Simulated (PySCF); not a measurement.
Gas-phase reaction: BHCl₂ + HCl → BH₂Cl + 2 Cl

Method: PySCF energies plus ideal-gas RRHO corrections (1 bar). † marks an energy on the PBE0/def2-TZVP geometry and frequencies. MP2 freezes the core. Open shells (unrestricted): Cl (multiplicity 2, electronic degeneracy 6); the rest are closed-shell singlets. Spin-orbit splitting is ignored; it lowers the true energy and changes the entropy of Cl. BH₂Cl: computed as isolated molecules; such fragments, hydroxides, amides, oligomers or adducts are transient or little studied in the gas. MP2 isn't extrapolated to the basis-set limit; its ΔH°(298 K) is 491.1 kJ in def2-SVP and 524.6 kJ in def2-TZVPP. The harmonic model lacks anharmonicity and excited electronic states, which grow with temperature; levels with a mode under 35 cm⁻¹ are left out.

```csv
level,"ΔE electronic, kJ","ΔH°(298 K), kJ","ΔS°(298 K), J/K","ΔG°(2000 K), kJ"
BLYP/def2-TZVP†,481,482,116,243
MP2/def2-SVP†,490,491,116,252
PBE0/def2-SVP†,510,511,116,272
LDA/def2-TZVP†,612,613,116,374
ωB97X-V/def2-TZVP†,504,504,116,265
```
ΔH° is lowest at BLYP/def2-TZVP† and highest at LDA/def2-TZVP†. No reference value is set beside these.
